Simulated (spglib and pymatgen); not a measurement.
K2SnH2Cl4O: a form to analyse

Space group Pnma (No. 62); a = 12.174 Å, b = 9.278 Å, c = 8.374 Å, α = 90.00°, β = 90.00°, γ = 90.00°

```csv
atom,site,symmetry,x,y,z
K,8d,1,0.3157,0.0176,0.1301
Sn,4c,.m.,0.4900,0.2500,0.4917
H,4c,.m.,0.0401,0.2500,0.4226
H,4c,.m.,0.0446,0.7500,0.4375
Cl,4c,.m.,0.1928,0.2500,0.8940
Cl,8d,1,0.0572,0.5533,0.2057
Cl,4c,.m.,0.2350,0.2500,0.3990
O,4c,.m.,0.4606,0.2500,0.0540
```

List the spots of the zero-order Laue zone for the beam along [100].

one of each Friedel pair, out to 0.52 1/Å (kinematic intensities, thin crystal, no double diffraction; above 0.5 % of the strongest):

```csv
hkl,g (1/Å),d (Å),I (%)
020,0.216,4.639,2.1
002,0.239,4.187,5.6
022,0.322,3.108,62
0 2 -2,0.322,3.108,62
031,0.345,2.901,5.3
0 3 -1,0.345,2.901,5.3
013,0.374,2.673,4.6
0 1 -3,0.374,2.673,4.6
040,0.431,2.320,100
004,0.478,2.094,1.5
033,0.483,2.072,1.1
0 3 -3,0.483,2.072,1.1
042,0.493,2.029,9.9
0 4 -2,0.493,2.029,9.9
024,0.524,1.908,3.9
0 2 -4,0.524,1.908,3.9
```

Structure: Materials Project mp-1202709, relaxed with DFT. By spglib and pymatgen, symprec 0.01 Å.
